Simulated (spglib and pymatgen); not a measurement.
## RbSrCl3 in P4/mbm

```cif
data_Cl6Rb2Sr2
_chemical_formula_sum 'Rb2 Sr2 Cl6'
_space_group_name_H-M_alt 'P4/mbm'
_space_group_IT_number 127
_space_group_name_Hall '-P 4 2ab'
_cell_length_a 7.73441
_cell_length_b 7.73441
_cell_length_c 5.71582
_cell_angle_alpha 90.000
_cell_angle_beta 90.000
_cell_angle_gamma 90.000
loop_
_atom_site_label
_atom_site_type_symbol
_atom_site_symmetry_multiplicity
_atom_site_Wyckoff_symbol
_atom_site_fract_x
_atom_site_fract_y
_atom_site_fract_z
_atom_site_occupancy
Rb1 Rb 2 d 0.00000 0.50000 0.00000 1
Sr1 Sr 2 b 0.50000 0.50000 0.50000 1
Cl1 Cl 2 a 0.00000 0.00000 0.00000 1
Cl2 Cl 4 h 0.17324 0.32676 0.50000 1
```

**Question.** Do the factor-group analysis of the Γ-point phonons.

**Answer.** Point group 4/mmm, 10 atoms in the primitive cell, 30 modes. Γ = A1g + A2g + B1g + B2g + Eg + 2A1u + 4A2u + 2B1u + 8Eu. Acoustic: A2u + Eu. IR active: 3A2u + 7Eu. Raman active: A1g + B1g + B2g + Eg. Silent: A2g + 2A1u + 2B1u. (Labels as in phonopy's character tables, standard setting.)

Structure: Materials Project mp-1209111, relaxed with DFT. (spglib and pymatgen; tolerance 0.01 Å.)
